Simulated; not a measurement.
Worked example: self-consistent single point of a (001) slab of Co (cut from a parent of space group no. 194; 4 atoms in the cell).

Method: PBE, PAW files (plane waves).

```xyz
4
Lattice="2.4972 0.0000 0.0000 -1.2486 2.1627 0.0000 0.0000 0.0000 18.0317" Properties=species:S:1:pos:R:3 pbc="T T T"
Co     0.0000     1.4418     6.0000
Co     1.2486     0.7209     8.0105
Co     0.0000     1.4418    10.0211
Co     1.2486     0.7209    12.0317
```
Moments meant for the start (each program seeds them in its own way; μB, in the order of the atoms Co Co Co Co): 3.0 3.0 3.0 3.0.

Reference input (self-consistent single point, DFT, PBE, plane waves, PAW files): kpoints.mp_grid.grid = 12 12 1; hamiltonian.xc = pbe; hamiltonian.pseudopotentials = {kind: paw} (an earlier, softer set of the program's PAW files); magnetization.spin_polarized = true; scf.occupations.method = fermi_dirac; scf.occupations.width = 0.1 eV; efield.axis = 3; efield.dipole_correction = true. This run's input differs from it in these lines:

Input for the program:
```diff
@@ -11,3 +11,3 @@
 kpoints:
-  mp_grid: { grid: [12, 12, 1] }
+  mp_grid: { grid: [17, 17, 1] }
 hamiltonian:
```

Output, abridged:

```
SCF iter   1: F=—  HF=-20502.129899 eV  |F-HF|=—  |Δ(HF+E_count)|=         —  Δρ=9.40e-2 (↑9.40e-2 ↓6.06e-2)  dr2=5.72e0  dr2_m=5.02e0  M=7.570 μB ∫|m|=7.864 μB  β_m=0.81  ethr=3.10e-3  p=-0.000 e·Å  D=-1.02e-9 V/Å  ΔV_dip=0.00 eV  [...]
Mixer restart at iter 1: flushing history
all-band conjugate gradients solve this SCF's bands
efield: sawtooth ramp at fractional position 0.9500 (placed from the atoms, in the widest stretch of the axis that holds none …
   [... lines left out ...]
WARN: efield: at this solve's end the planar-averaged density reaches 4.94e-5 e/Å³ inside the ramp window [0.8945, 0.1055] (bound 1e-5 e/Å³) …
SCF 1 converged in 13 iterations: F = -20503.232461 eV  dr2 = 1.60e-8
Magnetization: 6.7821 μB (37.3911 up, 30.6089 down)
Absolute magnetization: 7.4556 μB (∫|ρ↑−ρ↓|, with the PAW one-centre terms)
Spin contamination: 0.1422 ħ² per cell (⟨S²⟩ above its minimum at these occupations)
Per-site moments (μB) at R_I (Å): [(1.8043261157648818, 1.0205350856908015), (1.7252855662419193, 1.0205350856908015), (1.7253001265409338, 1.0205713530228042), (1.8043477713578515, 1.0205713530228042)]
Free energy (F): -20503.232461 eV
Internal energy: -20503.098630 eV  (E = F + TS)
E sigma→0 (E₀):  -20503.165546 eV
Entropy (-TS):   -0.133831 eV (-33.458 meV/atom)
Fermi energy:    5.706358 eV
Dipole field:    D = -0.000081 V/Å  (p = -0.000044 e·Å, saw-weighted, corrected)
   [... lines left out ...]
Levels:          The Fermi level and band energies are counted from a zero that moves with the ramp; work functions are not
   [... lines left out ...]
Vacuum region:   at the solve's end the planar-averaged density reaches 4.94e-5 e/Å³ inside the ramp window [0.8945, 0.1055] (bound 1e-5 e/Å³)
--- Forces (eV/Å), atoms counted from 1 ---
  atom   1  Co     0.00000000    -0.00000000     0.30764607
  atom   2  Co    -0.00000000    -0.00000000    -0.51254907
  atom   3  Co     0.00000000     0.00000000     0.51310661
  atom   4  Co    -0.00000000     0.00000000    -0.30817728
```

The run converged in 13 iterations. 

The starting cell comes from a database of computed structures (which also holds hypothetical and non-ambient phases and stackings), without a prior relaxation at this level. The slab is cut from that crystal, and its faces are unrelaxed. Its lattice was rescaled in the plane by a random factor within 2.5 % of one. The magnetic order is the one reached from the typed start; others were not searched systematically.

These are the values that this program gave, and no reference: magnetic slabs can end in a higher state.
